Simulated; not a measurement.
# How many bands does the GW gap of KSrCeNbO6 (F-43m) need?

How do accuracy and time trade against each other in G0W0 on KSrCeNbO6 (F-43m)?

Method: G0W0 on PBE, plane waves, PAW; PAW set soft_1.

In doubt: one-shot GW on d or f shells is unsure, so the values of those runs are not to be relied on.

### 1. The starting structure

The structure is cubic, space group F-43m (No. 216). Conventional cell: a = 8.506 Å, b = 8.506 Å, c = 8.506 Å, α = 90.00°, β = 90.00°, γ = 90.00°. K has 12 O at 3.01 Å nearest. Nearest to Sr lie 12 O at 3.01 Å. Ce has 6 O at 2.24 Å nearest. Nb has 6 O at 2.02 Å nearest. Nearest to O lie 1 Nb at 2.02 Å and 1 Ce at 2.24 Å and 2 K at 3.01 Å and 2 Sr at 3.01 Å. Farther neighbours and most contacts between anions are not listed.

The cell and positions are those that the Materials Project relaxed with its own functionals (PBE, PBE+U or r2SCAN), kept fixed. Spin-orbit coupling is left out unless a step names it.

### 2. 138 empty bands, screening to 54 eV

G0W0 replaces the xc potential by the self-energy, built once from these orbitals. Only a window of levels is corrected, while the sums run over the empty bands that the input names. This step takes PAW set soft_1 files.

Contents of input.yaml:

```yaml
crystal:
  lattice:
    - [0.0, 4.25313035, 4.25313035]
    - [4.25313035, 0.0, 4.25313035]
    - [4.25313035, 4.25313035, 0.0]
  atoms:
    - { symbol: K, position: [0.75, 0.75, 0.75] }
    - { symbol: Sr, position: [0.25, 0.25, 0.25] }
    - { symbol: Ce, position: [0.0, 0.0, 0.0] }
    - { symbol: Nb, position: [0.5, 0.5, 0.5] }
    - { symbol: O, position: [0.73719106, 0.26280894, 0.26280894] }
    - { symbol: O, position: [0.26280894, 0.73719106, 0.73719106] }
    - { symbol: O, position: [0.73719106, 0.73719106, 0.26280894] }
    - { symbol: O, position: [0.26280894, 0.26280894, 0.73719106] }
    - { symbol: O, position: [0.26280894, 0.73719106, 0.26280894] }
    - { symbol: O, position: [0.73719106, 0.26280894, 0.73719106] }
kpoints:
  mp_grid: { grid: [4, 4, 4] }
hamiltonian:
  xc: pbe
  pseudopotentials: { kind: paw, paw: { folder: soft_1 } }
scf:
  occupations: { method: fixed }
gw:
  n_empty_bands: 138
  ecut_chi: 54
  qp_bands: [v3, c3]
  qp_kpoints: band_edges
  screening: { model: contour_deformation }
```

Started as:

```
$ dft run input.yaml --threads 2 --pin off --max-ram 92160MiB --backend cuda --events-out ev --progress --plain --runs-dir out --devices 1 --max-vram 13GiB
```

Numbers of over 12 decimals in the logs are rounded to 6 here.

The program printed:

```text
GPUs: using 1 of 1 available (devices: 1).
Engine: dft, x86_64-unknown-linux-gnu
Pseudopotentials: kind: paw
Pseudopotential: K, paw, valence charge 9, recommended cutoff 420 eV (normal), soft_1/K.paw
Pseudopotential: Sr, paw, valence charge 10, recommended cutoff 420 eV (normal), soft_1/Sr.paw
Pseudopotential: Ce, paw, valence charge 12, recommended cutoff 420 eV (normal), soft_1/Ce.paw
Pseudopotential: Nb, paw, valence charge 13, recommended cutoff 420 eV (normal), soft_1/Nb.paw
Pseudopotential: O, paw, valence charge 6, recommended cutoff 420 eV (normal), soft_1/O.paw
Functional definition: PBE
  parameter kappa = 0.804
  parameter beta = 0.066725
  exchange = pbe_x(kappa = kappa, mu = beta*pi^2/3)
  correlation = pbe_c(beta = beta)
device memory: the entry about to start is reckoned to put 2.5 GiB on a device that reports 55.9 GiB free (of which the cap on the GPU budget leaves the run 13.0 GiB)
GPU FFT provider: cuFFT
GPU libraries: cuBLAS 13.8.2, cuFFT 12.4.0, cuSOLVER 12.3.4
Crystal: 10 atoms, lattice volume = 153.871 Å³
Basis set: ecut = 420 eV, 2975 PW (Γ)
Bands: 50, of which v1, the nominal top of the filled ones, is band 40 counted from 1 (39 counted from 0)
Symmetry: 24 space group operations
Space group: F-43m (ITA 216), of the structure as read, at distance tolerance 5.4e-5 Å
k-points: 8 of 64 (time reversal used)
Non-local potential: K, projectors of the file, l = 0: 3, l = 1: 2, l = 2: 2
Non-local potential: Sr, projectors of the file, l = 0: 3, l = 1: 2, l = 2: 2
Non-local potential: Ce, projectors of the file, l = 0: 3, l = 1: 2, l = 2: 2, l = 3: 3
Non-local potential: Nb, projectors of the file, l = 0: 3, l = 1: 2, l = 2: 2, l = 3: 1
Non-local potential: O, projectors of the file, l = 0: 2, l = 1: 2, l = 2: 1
PAW form: soft (Blöchl's): semilocal exchange-correlation on the pseudo side does not see the compensation charge
PAW one-centre angular grid: K, 110 points (default); XC on 64 Gauss nodes
PAW one-centre angular grid: Sr, 110 points (default); XC on 64 Gauss nodes
PAW one-centre angular grid: Ce, 590 points (default); XC on 64 Gauss nodes
PAW one-centre angular grid: Nb, 590 points (default); XC on 64 Gauss nodes
PAW one-centre angular grid: O, 110 points (default); XC on 64 Gauss nodes
Initial density: superposition of atomic densities (chi_scale 0.1, normalization cell, long waves kept (reshape's long-wave potential 0.01 eV rms))
Initial wavefunctions: pseudopotential atomic-orbital guess
GPU buffer pool allocated for 91125 grid points (all kernels)
GPU transforms: local potential and band sums: pruned to the plane-wave sphere, on 45×45×45
Functional: x = pbe(κ = 0.804, μ = 0.219515), c = pbe(β = 0.066725)
SCF iter   1: F=—  HF=-19633.041409 eV  |F-HF|=—  |Δ(HF+E_count)|=         —  Δρ=1.22e-1  dr2=5.39e1  ethr=3.10e-3  ⟨swp⟩=4.4  Hψ=1416  notcnv=0  defer=37
preconditioner: auto → Resta (q_TF=auto, 2.447 Å⁻¹)  ε∞=6.5  [insulator: Δε(μ)=0.248 eV  Ē_g=10.347 eV  n_scr=26 (ndim 8)  ℏωp=24.3 eV  f_vac=0.000  ε∞_Penn≈6.5]
SCF iter   2: F=—  HF=-19634.115099 eV  |F-HF|=—  |Δ(HF+E_count)|=    1.07e0  Δρ=1.03e-1  dr2=1.78e1  ethr=3.10e-3  ⟨swp⟩=4.6  Hψ=1095  notcnv=0  defer=58
SCF iter   3: F=—  HF=-19629.464957 eV  |F-HF|=—  |Δ(HF+E_count)|=    4.65e0  Δρ=5.69e-2  dr2=5.01e0  ethr=3.10e-3  ⟨swp⟩=3.2  Hψ=1017  notcnv=0  defer=57
SCF iter   4: F=—  HF=-19628.966025 eV  |F-HF|=—  |Δ(HF+E_count)|=   4.99e-1  Δρ=7.29e-2  dr2=1.36e1  ethr=3.10e-3  ⟨swp⟩=4.0  Hψ=1328  notcnv=0  defer=45  recentre
SCF iter   5: F=—  HF=-19628.418190 eV  |F-HF|=—  |Δ(HF+E_count)|=   5.48e-1  Δρ=2.94e-2  dr2=1.48e0  ethr=3.10e-3  ⟨swp⟩=3.8  Hψ=1213  notcnv=0  defer=47
SCF iter   6: F=—  HF=-19628.120574 eV  |F-HF|=—  |Δ(HF+E_count)|=   2.98e-1  Δρ=2.01e-3  dr2=1.20e-2  ethr=1.85e-3  ⟨swp⟩=3.1  Hψ=1214  notcnv=0  defer=30
SCF iter   7: F=—  HF=-19628.126131 eV  |F-HF|=—  |Δ(HF+E_count)|=   5.56e-3  Δρ=3.45e-3  dr2=2.74e-2  ethr=1.50e-5  ⟨swp⟩=3.8  Hψ=770  notcnv=0  defer=55
SCF iter   8: F=—  HF=-19628.123464 eV  |F-HF|=—  |Δ(HF+E_count)|=   2.67e-3  Δρ=3.92e-4  dr2=3.04e-4  ethr=1.50e-5  ⟨swp⟩=3.0  Hψ=636  notcnv=0  defer=54
SCF iter   9: F=—  HF=-19628.123574 eV  |F-HF|=—  |Δ(HF+E_count)|=   1.10e-4  Δρ=3.32e-4  dr2=2.72e-4  ethr=3.80e-7  ⟨swp⟩=2.5  Hψ=599  notcnv=0  defer=58
SCF iter  10: F=—  HF=-19628.123562 eV  |F-HF|=—  |Δ(HF+E_count)|=   1.20e-5  Δρ=2.02e-4  dr2=9.69e-5  ethr=3.40e-7  ⟨swp⟩=1.0  Hψ=378  notcnv=0  defer=32
SCF iter  11: F=—  HF=-19628.123554 eV  |F-HF|=—  |Δ(HF+E_count)|=   7.72e-6  Δρ=5.03e-5  dr2=5.97e-6  ethr=1.21e-7  ⟨swp⟩=1.8  Hψ=411  notcnv=0  defer=38
SCF iter  12: F=-19628.123554 eV  HF=-19628.123554 eV  |F-HF|=3.99e-8  |Δ(HF+E_count)|=   2.84e-7  Δρ=5.06e-6  dr2=4.66e-8  ethr=1.25e-10  ⟨swp⟩=11.2  Hψ=2053  notcnv=0
SCF 1 converged in 12 iterations: F = -19628.123554 eV  dr2 = 4.66e-8
  greatest PAW one-centre occupation: 0.999 electrons in one spin orbital (limit 2), on the Nb atom at site 3 (counted from 0), in its partial waves of l = 0
device memory: the entry about to start is reckoned to put 3.1 GiB on a device that reports 55.9 GiB free (of which the cap on the GPU budget leaves the run 13.0 GiB)
NSCF: frozen V_eff on 8 k-points
[...]
E_local      = -4666.385588  (includes V_loc(G=0)·N_el)
  E_nonlocal   = 744.567170
  E_hartree    = 1605.451678
  E_xc         = -1057.117698
  E_vxc        = -1247.101815  (∫ρ·V_xc dr)
  E_paw        = -13100.082616  (= ΣΔE_a)
  E_vpaw       = -525.654730  (= ΣTr[D̂ρ^β])
  E_aug_tail   = 0.004533  (compensation charges beyond the density's cutoff)
  E_ewald      = -5262.551516
  E_smearing   = -0.000000  (= −TS)
  E_closure    = -0.000000  (closes the sum)
  Σ components = -19628.123554   (vs F -19628.123554, Δ=0.00e0)
--- Band table (eV; the first three rows and the last of 8) ---
  k-point 0: bands = [... 36 lower, 7.0728, 7.7146, 7.7146, 7.7146, 9.7750, 10.0774, 10.0774, 10.0774, ... 6 higher]
  k-point 1: bands = [... 36 lower, 6.7927, 7.5006, 7.5006, 7.5448, 9.7801, 9.9247, 9.9247, 10.1079, ... 6 higher]
  k-point 2: bands = [... 36 lower, 7.0307, 7.1547, 7.1547, 7.2633, 9.7829, 9.8615, 9.8615, 10.1364, ... 6 higher]
  k-point 7: bands = [... 36 lower, 6.9893, 7.1262, 7.4399, 7.4742, 9.7865, 10.0098, 10.0160, 10.0436, ... 6 higher]
--- G₀W₀: contour deformation, 6 samples at zero and on the imaginary axis and 1 off it, 64 q-points, 138 empty bands' worth ---
  eigenvalues of the whole cell's RPA ε∞ on this k-mesh (on a slab, of 1 + 4πα/V) = 5.3741, 5.3741, 5.3741; static W/v taken at q = 0 is 0.186076
  bands read: the sum over 178 bands ends inside a degenerate multiplet in 2 slots, whose members it reads at an even weight; the widest, k=1: bands 178 to 179 (counted from 1) at 1/2 each
  gw.qp_kpoints: band_edges: 8 of 8 stored k-points solved, in 1 pass; an edge of the gap read off the rows below is read off those points alone
  `?` marks the rows in doubt; gw_qp.tsv's column doubts and the gw_qp event give each row's grounds
    ik  band        ε_KS         Σx   Σc(E_QP)       V_xc       Z   E_QP_lin       E_QP  E_QP is
     0    38      7.7146   -25.4829     4.9350   -20.5146  0.7128     7.6812     7.6812  root
     0    39      7.7146   -25.4829     4.9350   -20.5146  0.7128     7.6812     7.6812  root
     0    40      7.7146   -25.4829     4.9350   -20.5146  0.7128     7.6812     7.6812  root
     0    41      9.7750   -22.5106   -12.2543   -37.4069  0.5836    12.9406    12.4170  root ?
     0    42     10.0774   -23.5356   -11.5092   -37.6693  0.5844    13.2010    12.7019  root ?
     0    43     10.0774   -23.5356   -11.5092   -37.6693  0.5844    13.2010    12.7019  root ?
     1    38      7.5006   -25.1503     4.8656   -20.2363  0.7114     7.4521     7.4522  root
     1    39      7.5006   -25.1503     4.8656   -20.2363  0.7114     7.4521     7.4522  root
     1    40      7.5448   -25.3420     4.8347   -20.4924  0.7094     7.5299     7.5299  root
     1    41      9.7801   -22.5563   -12.2767   -37.4764  0.5830    12.9490    12.4235  root ?
     1    42      9.9247   -22.2766   -10.7798   -35.6582  0.6052    12.9726    12.5264  root ?
     1    43      9.9247   -22.2766   -10.7798   -35.6582  0.6052    12.9726    12.5264  root ?
     2    38      7.1547   -24.8228     4.7182   -20.0772  0.7042     7.1273     7.1273  root
     2    39      7.1547   -24.8228     4.7182   -20.0772  0.7042     7.1273     7.1273  root
     2    40      7.2633   -25.1969     4.7553   -20.4485  0.7016     7.2703     7.2703  root
     2    41      9.7829   -22.5735   -12.2877   -37.5052  0.5827    12.9532    12.4269  root ?
     2    42      9.8615   -22.4421   -10.8066   -35.8872  0.6070    12.9552    12.5000  root ?
     2    43      9.8615   -22.4421   -10.8066   -35.8872  0.6070    12.9552    12.5000  root ?
     3    38      7.4183   -25.6208     4.6884   -20.9732  0.7145     7.4590     7.4590  root
     3    39      7.4183   -25.6208     4.6884   -20.9732  0.7145     7.4590     7.4590  root
     3    40      7.6945   -25.4267     4.9316   -20.4581  0.7126     7.6576     7.6576  root
     3    41      9.7819   -22.5711   -12.2847   -37.4996  0.5828    12.9518    12.4257  root ?
     3    42      9.9874   -22.8825   -11.1209   -36.6225  0.5957    13.0782    12.6064  root ?
     3    43      9.9874   -22.8825   -11.1209   -36.6225  0.5957    13.0782    12.6064  root ?
     4    38      7.0075   -24.9002     4.7971   -20.0474  0.7055     6.9517     6.9518  root
     4    39      7.0773   -25.1719     4.7806   -20.3417  0.7138     7.0276     7.0277  root
     4    40      7.5207   -25.2549     4.8624   -20.3568  0.7107     7.4850     7.4850  root
     4    41      9.7852   -22.5967   -12.2999   -37.5412  0.5824    12.9571    12.4299  root ?
     4    42      9.9398   -22.5943   -10.9807   -36.1947  0.6007    13.0212    12.5595  root ?
     4    43      9.9825   -23.1190   -11.2423   -36.9987  0.5935    13.1030    12.6200  root ?
     5    38      7.1456   -24.8579     4.6345   -20.2217  0.7045     7.1440     7.1440  root
     5    39      7.3315   -25.0549     4.7659   -20.2722  0.7050     7.3147     7.3147  root
     5    40      7.4782   -25.7742     4.7020   -21.1149  0.7185     7.5208     7.5209  root
     5    41      9.7844   -22.5909   -12.2944   -37.5295  0.5825    12.9555    12.4287  root ?
     5    42      9.9047   -22.5983   -10.9303   -36.1643  0.6032    13.0024    12.5404  root ?
     5    43      9.9610   -22.7575   -10.9351   -36.3028  0.5990    13.0307    12.5711  root ?
     6    38      7.2600   -26.6741     4.3093   -22.6264  0.7183     7.5201     7.5216  root
     6    39      7.3090   -26.5816     4.3865   -22.4131  0.7221     7.5260     7.5270  root
     6    40      7.6747   -25.3724     4.9288   -20.4031  0.7124     7.6341     7.6342  root
     6    41      9.7857   -22.5969   -12.3033   -37.5450  0.5824    12.9580    12.4306  root ?
     6    42     10.0426   -23.4877   -11.6038   -37.7369  0.5854    13.1945    12.6880  root ?
     6    43     10.0426   -23.4877   -11.6038   -37.7369  0.5854    13.1945    12.6880  root ?
     7    38      7.1262   -25.8699     4.4794   -21.5403  0.7082     7.2754     7.2760  root
     7    39      7.4399   -25.9152     4.6399   -21.3457  0.7194     7.5102     7.5104  root
     7    40      7.4742   -25.7638     4.7033   -21.1064  0.7165     7.5201     7.5202  root
     7    41      9.7865   -22.6073   -12.3074   -37.5598  0.5822    12.9593    12.4316  root ?
     7    42     10.0098   -23.0605   -11.2205   -36.9020  0.5928    13.1095    12.6307  root ?
     7    43     10.0160   -23.0860   -11.1793   -36.8805  0.5926    13.1073    12.6311  root ?
[key lines of the parts left out:]
SCF converged after 12 iterations
Free energy (F): -19628.123554 eV
Fermi energy:    7.714596 eV
```

Run time: 8.7 s. Hardware: 1 × NVIDIA H100 80GB HBM3 (shared by 6 runs) with 2 threads of AMD EPYC 7R13 (Zen 3), shared host; peak memory 1.2 GiB; 9.5 s of CPU time.

The column dr2 measures how far the density is from self-consistency, as an energy; F and HF (Harris–Foulkes) agree once it is small.

Numbers from this step:

```
bands summed                                 : 178
RPA ε∞ on this mesh (eigenvalues)            : 5.374, 5.374, 5.374
plane waves in the screening matrix          : 137
q-points in the mesh                         : 64
G0W0 gap on the mesh                         : 4.736 eV
k of the valence top                         : 0, 0, 0
k of the conduction bottom                   : 0, 0, 0
starting gap on the mesh                     : 2.060 eV
Z at the valence top                         : 0.7128
Z at the conduction bottom                   : 0.5836
least direct G0W0 gap on the computed points : 4.736 eV
```

The gap on the mesh goes from 2.06 eV to 4.74 eV, a correction of +2.68 eV. The program marks an edge row as in doubt. Between the two edge states, bare exchange in place of the xc potential would open the gap by 19.86 eV, and correlation takes back 17.19 eV.

### 3. 392 empty bands, screening to 108 eV

Bands and screening cutoff are moved together, since each hides the error of the other.

input.yaml, as its differences from that of step 2:

```diff
@@ -24,4 +24,4 @@
 gw:
-  n_empty_bands: 138
-  ecut_chi: 54
+  n_empty_bands: 392
+  ecut_chi: 108
   qp_bands: [v3, c3]
```

The program printed:

```text
GPUs: using 1 of 1 available (devices: 1).
[...]
GPU FFT provider: cuFFT
GPU libraries: cuBLAS 13.8.2, cuFFT 12.4.0, cuSOLVER 12.3.4
Crystal: 10 atoms, lattice volume = 153.871 Å³
Basis set: ecut = 420 eV, 2975 PW (Γ)
Bands: 50, of which v1, the nominal top of the filled ones, is band 40 counted from 1 (39 counted from 0)
Symmetry: 24 space group operations
[...]
k-points: 8 of 64 (time reversal used)
[...]
GPU buffer pool allocated for 91125 grid points (all kernels)
[...]
SCF iter   1: F=—  HF=-19633.041409 eV  |F-HF|=—  |Δ(HF+E_count)|=         —  Δρ=1.22e-1  dr2=5.39e1  ethr=3.10e-3  ⟨swp⟩=4.4  Hψ=1416  notcnv=0  defer=37
[...]
SCF iter  12: F=-19628.123554 eV  HF=-19628.123554 eV  |F-HF|=3.99e-8  |Δ(HF+E_count)|=   2.84e-7  Δρ=5.06e-6  dr2=4.66e-8  ethr=1.25e-10  ⟨swp⟩=11.2  Hψ=2053  notcnv=0
SCF 1 converged in 12 iterations: F = -19628.123554 eV  dr2 = 4.66e-8
[...]
NSCF: frozen V_eff on 8 k-points
[...]
G₀W₀ screening: q 1/8
[... further progress lines ...]
[...]
SCF converged after 12 iterations
Free energy (F): -19628.123554 eV
[...]
Internal energy: -19628.123554 eV  (E = F + TS)
E sigma→0 (E₀):  -19628.123554 eV
Fermi energy:    7.714596 eV
[...]
--- Band table (eV; the first three rows and the last of 8) ---
  k-point 0: bands = [... 36 lower, 7.0728, 7.7146, 7.7146, 7.7146, 9.7750, 10.0774, 10.0774, 10.0774, ... 6 higher]
[...]
0    42     10.0774   -23.5356   -12.1442   -37.6693  0.5684    12.4763    12.0669  root ?
     0    43     10.0774   -23.5356   -12.1442   -37.6693  0.5684    12.4763    12.0669  root ?
     1    38      7.5006   -25.1503     4.6287   -20.2363  0.7033     7.2131     7.2152  root
     1    39      7.5006   -25.1503     4.6287   -20.2363  0.7033     7.2131     7.2152  root
     1    40      7.5448   -25.3420     4.5962   -20.4924  0.7011     7.2898     7.2914  root
     1    41      9.7801   -22.5563   -12.9292   -37.4764  0.5678    12.2273    11.7711  root ?
     1    42      9.9247   -22.2766   -11.4061   -35.6582  0.5900    12.2686    11.9002  root ?
     1    43      9.9247   -22.2766   -11.4061   -35.6582  0.5900    12.2686    11.9002  root ?
     2    38      7.1547   -24.8228     4.4785   -20.0772  0.6963     6.8856     6.8876  root
     2    39      7.1547   -24.8228     4.4785   -20.0772  0.6963     6.8856     6.8876  root
[...]
2    41      9.7829   -22.5735   -12.9413   -37.5052  0.5675    12.2310    11.7732  root ?
     2    42      9.8615   -22.4421   -11.4339   -35.8872  0.5918    12.2460    11.8727  root ?
[...]
6    40      7.6747   -25.3724     4.6938   -20.4031  0.7041     7.3973     7.3992  root
[...]
6    43     10.0426   -23.4877   -12.2582   -37.7369  0.5694    12.4657    12.0336  root ?
     7    38      7.1262   -25.8699     4.1968   -21.5403  0.7007     6.9929     6.9934  root
     7    39      7.4399   -25.9152     4.3586   -21.3457  0.7118     7.2280     7.2291  root
     7    40      7.4742   -25.7638     4.4340   -21.1064  0.7088     7.2497     7.2509  root
     7    41      9.7865   -22.6073   -12.9630   -37.5598  0.5670    12.2362    11.7760  root ?
     7    42     10.0098   -23.0605   -11.8712   -36.9020  0.5771    12.3917    11.9801  root ?
     7    43     10.0160   -23.0860   -11.8278   -36.8805  0.5769    12.3919    11.9827  root ?
```

The job ended after 14 s (1 × NVIDIA H100 80GB HBM3 (shared by 6 runs) with 2 threads; peak memory 1.6 GiB).

Numbers from this step:

- bands summed: 432
- RPA ε∞ on this mesh (eigenvalues): 5.344, 5.344, 5.344
- plane waves in the screening matrix: 387
- q-points in the mesh: 64
- G0W0 gap on the mesh: 4.322 eV
- k of the valence top: 0, 0, 0
- k of the conduction bottom: 0, 0, 0
- starting gap on the mesh: 2.060 eV
- Z at the valence top: 0.7044
- Z at the conduction bottom: 0.5684
- least direct G0W0 gap on the computed points: 4.322 eV

Against the run with 4×4×4 mesh, 138 empty bands, screening to 54 eV, PAW set soft_1 files, the gap moves by −0.41 eV.

### 4. 843 empty bands, screening to 180 eV

input.yaml, as its differences from that of step 3:

```diff
@@ -24,4 +24,4 @@
 gw:
-  n_empty_bands: 392
-  ecut_chi: 108
+  n_empty_bands: 843
+  ecut_chi: 180.0
   qp_bands: [v3, c3]
```

The program printed:

```text
GPUs: using 1 of 1 available (devices: 1).
[...]
GPU FFT provider: cuFFT
GPU libraries: cuBLAS 13.8.2, cuFFT 12.4.0, cuSOLVER 12.3.4
Crystal: 10 atoms, lattice volume = 153.871 Å³
Basis set: ecut = 420 eV, 2975 PW (Γ)
Bands: 50, of which v1, the nominal top of the filled ones, is band 40 counted from 1 (39 counted from 0)
Symmetry: 24 space group operations
[...]
k-points: 8 of 64 (time reversal used)
[...]
7    39      7.4399   -25.9152     4.1233   -21.3457  0.7073     6.9889     6.9938  root
     7    40      7.4742   -25.7638     4.2057   -21.1064  0.7041     7.0175     7.0226  root
     7    41      9.7865   -22.6073   -13.0965   -37.5598  0.5605    11.9577    11.6426  root ?
     7    42     10.0098   -23.0605   -12.0381   -36.9020  0.5696    12.0986    11.8132  root ?
     7    43     10.0160   -23.0860   -11.9959   -36.8805  0.5694    12.0989    11.8145  root ?
[key lines of the parts left out:]
SCF converged after 12 iterations
Free energy (F): -19628.123554 eV
Fermi energy:    7.714596 eV
```

Wall time 61 s (1 × NVIDIA H100 80GB HBM3 (shared by 6 runs) with 2 threads); peak memory 2.6 GiB.

This step gave:

| Item | Value |
| --- | --- |
| bands summed | 883 |
| RPA ε∞ on this mesh (eigenvalues) | 5.324, 5.324, 5.324 |
| plane waves in the screening matrix | 869 |
| G0W0 gap on the mesh | 4.401 eV |
| k of the valence top | 0, 0, 0 |
| k of the conduction bottom | 0, 0, 0 |
| starting gap on the mesh | 2.060 eV |
| least direct G0W0 gap on the computed points | 4.401 eV |

Against the run with 4×4×4 mesh, 392 empty bands, screening to 108 eV, PAW set soft_1 files, the gap moves by +0.08 eV.

[end of part 1 of 2]

[Paths, hosts, dates, memory and timing lines, banners, echoed tables and standing remarks are left out of the program output.]

[Logs are printed without paths, hosts, clocks, repeated set-up lines and the standing remarks that a program may print on its own settings, such as how far it seeks lower states.]

[Runs of the session that timed out or met a known fault of the program may be left out.]

[Cells called generated may have been cut or substituted from an entry of the Crystallography Open Database or the Materials Project.]

[Hosts, paths, dates, database ids (printed as entryN), source tags and the programs' standing remarks are cut or masked in the printed files.]
